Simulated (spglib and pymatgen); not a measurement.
A powder of Ag5PSeO4 is tetragonal.

Simulated powder pattern, Cu Kα, λ = 1.54184 Å (kinematic, ideal powder, no thermal factors, no anomalous dispersion; the 18 strongest lines at most, above 1 %, up to 2θ = 90°):

```json
[
 {"2θ (°)": "17.50", "I/Imax (%)": "15"},
 {"2θ (°)": "17.96", "I/Imax (%)": "20"},
 {"2θ (°)": "25.50", "I/Imax (%)": "13"},
 {"2θ (°)": "28.28", "I/Imax (%)": "28"},
 {"2θ (°)": "30.28", "I/Imax (%)": "10"},
 {"2θ (°)": "35.43", "I/Imax (%)": "100"},
 {"2θ (°)": "36.38", "I/Imax (%)": "51"},
 {"2θ (°)": "36.61", "I/Imax (%)": "12"},
 {"2θ (°)": "37.77", "I/Imax (%)": "9.3"},
 {"2θ (°)": "40.64", "I/Imax (%)": "15"},
 {"2θ (°)": "45.15", "I/Imax (%)": "17"},
 {"2θ (°)": "48.03", "I/Imax (%)": "10"},
 {"2θ (°)": "48.59", "I/Imax (%)": "14"},
 {"2θ (°)": "52.39", "I/Imax (%)": "18"},
 {"2θ (°)": "52.57", "I/Imax (%)": "17"},
 {"2θ (°)": "64.84", "I/Imax (%)": "22"},
 {"2θ (°)": "68.34", "I/Imax (%)": "8.7"},
 {"2θ (°)": "69.24", "I/Imax (%)": "7.9"}
]
```

### Question
Assign Miller indices and find the cell.

### Answer
Centring P, a = b = 6.985 Å, c = 7.364 Å, α = β = γ = 90.00°. Lines: 17.50° (101), 17.96° (110), 25.50° (200), 28.28° (201), 30.28° (112), 35.43° (202), 36.38° (220), 36.61° (003), 37.77° (212), 40.64° (301), 45.15° (203), 48.03° (312), 48.59° (321), 52.39° (400), 52.57° (223), 64.84° (422), 68.34° (501)+(431), 69.24° (205). The structure behind the pattern has space group P4/nmm, origin choice 1 (No. 129); the lines alone need not fix it.

Structure: Materials Project mp-1191916, relaxed with DFT. By spglib and pymatgen, symprec 0.01 Å.
